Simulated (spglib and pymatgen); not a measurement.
Space group P6₃/mmc (No. 194); a = 4.420 Å, b = 4.420 Å, c = 7.063 Å, α = 90.00°, β = 90.00°, γ = 120.00°

```csv
atom,site,symmetry,x,y,z
Er,2a,-3m.,0.0000,0.0000,0.0000
Al,2c,-6m2,0.3333,0.6667,0.2500
Zn,2d,-6m2,0.6667,0.3333,0.2500
```

All Zn atoms are moved by 0.15 Å along [010], the rest is kept.

Give the symmetry of the changed crystal and its independent sites.

Orthorhombic, point group mm2 (order 4, from 24), Pearson symbol oS12. (No energy is implied.) Sites in one of the equivalent settings:

Space group Ama2 (No. 40); a = 7.0630 Å, b = 7.6549 Å, c = 4.4196 Å, α = β = γ = 90.00°

```
atom  site  symmetry       x       y       z
----  ----  --------  ------  ------  ------
Er      4a       ..2  0.0000  0.0000  0.0000
Al      4b       m..  0.2500  0.1667  0.5000
Zn      4b       m..  0.2500  0.3333  0.0339
```

Structure: Materials Project mp-1072798, relaxed with DFT. Worked out with spglib and pymatgen to 0.01 Å.
